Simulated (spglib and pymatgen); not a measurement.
Total pair distribution g(r) of the ideal crystal, all pairs weighted alike, broadened by a Gaussian of σ = 0.08 Å:

(r (Å), g(r)): (2.1, 0.00); (2.2, 0.05); (2.3, 0.75); (2.4, 2.52); (2.5, 2.02); (2.6, 1.97); (2.7, 2.81); (2.8, 1.08); (2.9, 0.31); (3.0, 0.27); (3.1, 0.07); (3.2, 0.06); (3.3, 0.41); (3.4, 1.19); (3.5, 2.26); (3.6, 2.28); (3.7, 1.59); (3.8, 0.94); (3.9, 0.46); (4.0, 0.95); (4.1, 1.47); (4.2, 1.43); (4.3, 1.50); (4.4, 1.04); (4.5, 0.72); (4.6, 1.05); (4.7, 0.93); (4.8, 0.44); (4.9, 0.23); (5.0, 0.59); (5.1, 0.97); (5.2, 1.05); (5.3, 0.67); (5.4, 0.39); (5.5, 0.39); (5.6, 0.52); (5.7, 0.97); (5.8, 1.37); (5.9, 1.70); (6.0, 1.85)

Task: Which structure gives this pair distribution?
A) K(AsRu)2, I4/mmm (No. 139), a = b = 4.0850 Å, c = 12.9202 Å, α = β = γ = 90.00°
B) TeAsRu, P2₁/c (No. 14), a = 6.3923 Å, b = 6.3272 Å, c = 6.4407 Å, α = γ = 90.00°, β = 113.30°
C) TeAsIr, P2₁3 (No. 198), a = b = c = 6.2072 Å, α = β = γ = 90.00°
D) Sr(AsRu)2, I4/mmm (No. 139), a = b = 4.1748 Å, c = 11.4010 Å, α = β = γ = 90.00°

Result: B, TeAsRu, P2₁/c (No. 14), a = 6.3923 Å, b = 6.3272 Å, c = 6.4407 Å, α = γ = 90.00°, β = 113.30°

Other candidates: K(AsRu)2, DFT-relaxed, Materials Project mp-1206600; TeAsIr, DFT-relaxed, Materials Project mp-1217272; Sr(AsRu)2, DFT-relaxed, Materials Project mp-4404.

Structure: Materials Project mp-1095634, relaxed with DFT. Worked out with spglib and pymatgen to 0.01 Å.
